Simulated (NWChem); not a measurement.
```json
[
 {"": "A", "SMILES": "C[Si@@H]1N=CO1", "formula": "C2H5NOSi", "geometry optimised at": "B3LYP/6-31G* (spherical d)"},
 {"": "B", "SMILES": "C=C=CNC", "formula": "C4H7N", "geometry optimised at": "PBE0/def2-SVP"},
 {"": "C", "SMILES": "C#CCCN", "formula": "C4H7N", "geometry optimised at": "PBE0/def2-SVP"},
 {"": "D", "SMILES": "C=C=CCN", "formula": "C4H7N", "geometry optimised at": "PBE0/def2-SVP"}
]
```

Question: Rank by dipole moment, lowest first, as NWChem gives it at LDA (Slater exchange, VWN5)/def2-TZVP. Flexible species stand in one conformer each, which need not be the lowest.

Answer: D (0.94 D), C (1.28 D), B (1.59 D), A (2.04 D)
